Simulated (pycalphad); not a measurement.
# Effect of Al content in Mg-Al-Cu

All values are pycalphad results on the COST 507 light-alloy database (1999) (1 atm), not direct measurements. The database dates from 1999; later assessments differ in places, in temperatures and in the compounds included. Amounts are mole fractions of atoms.

Task: One of these alloys has its liquidus at 607 °C, its solidus at 517 °C, and holds hcp 0.90, LAVES_C36 0.05, QPHASE 0.05 at 157 °C. Which?
A. Mg-6.799Al-6.36Cu (wt.%)
B. Mg-4.543Al-6.375Cu (wt.%)
C. Mg-0.5648Al-6.4Cu (wt.%)
D. Mg-1.14Al-6.396Cu (wt.%)
E. Mg-2.277Al-6.389Cu (wt.%)
F. Mg-1.703Al-6.393Cu (wt.%)

Result: B, Mg-4.543Al-6.375Cu (wt.%). The others: Mg-0.5648Al-6.4Cu (wt.%), liquidus 626, solidus 481; Mg-1.14Al-6.396Cu (wt.%), liquidus 623, solidus 481; Mg-1.703Al-6.393Cu (wt.%), liquidus 620, solidus 514; Mg-2.277Al-6.389Cu (wt.%), liquidus 618, solidus 526; Mg-6.799Al-6.36Cu (wt.%), liquidus 596, solidus 496

Database names, with the compositions (at.%) that they take in these runs: LAVES_C36: Cu 30-38 Al 29-37 Mg 33; QPHASE: Al 44 Mg 37 Cu 19.
